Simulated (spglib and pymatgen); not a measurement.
# Eu2H6Ru: a form to analyse

A powder of Eu2H6Ru is cubic.

Simulated powder pattern, Ag Kα, λ = 0.560885 Å (kinematic, ideal powder, no thermal factors, no anomalous dispersion; the 18 strongest lines at most, above 1 %, up to 2θ = 30°):

```csv
2θ (°),I/Imax (%)
7.45,15
8.60,27
12.18,100
14.29,8.4
14.93,11
17.25,21
18.81,3.8
19.31,14
21.17,44
22.47,3.0
24.49,14
25.63,3.0
26.00,7.4
27.44,20
28.47,1.1
28.80,4.5
```

### Question
Assign Miller indices and find the cell.

### Answer
With 1/d² = (h² + k² + l²)/a², the values of sin²θ stand in the ratios 3 : 4 : 8 : 11 : 12 : 16 : 19 : 20 : 24 : 27 : 32 : 35 : 36 : 40 : 43 : 44. Centring F, a = 7.479 Å, b = 7.479 Å, c = 7.479 Å, α = 90.00°, β = 90.00°, γ = 90.00°. Lines: 7.45° (111), 8.60° (200), 12.18° (220), 14.29° (311), 14.93° (222), 17.25° (400), 18.81° (331), 19.31° (420), 21.17° (422), 22.47° (511)+(333), 24.49° (440), 25.63° (531), 26.00° (442)+(600), 27.44° (620), 28.47° (533), 28.80° (622). The structure behind the pattern has space group Fm-3m (No. 225); the lines alone need not fix it.

Structure: Materials Project mp-634945, relaxed with DFT. Analysis: spglib and pymatgen, 0.01 Å.
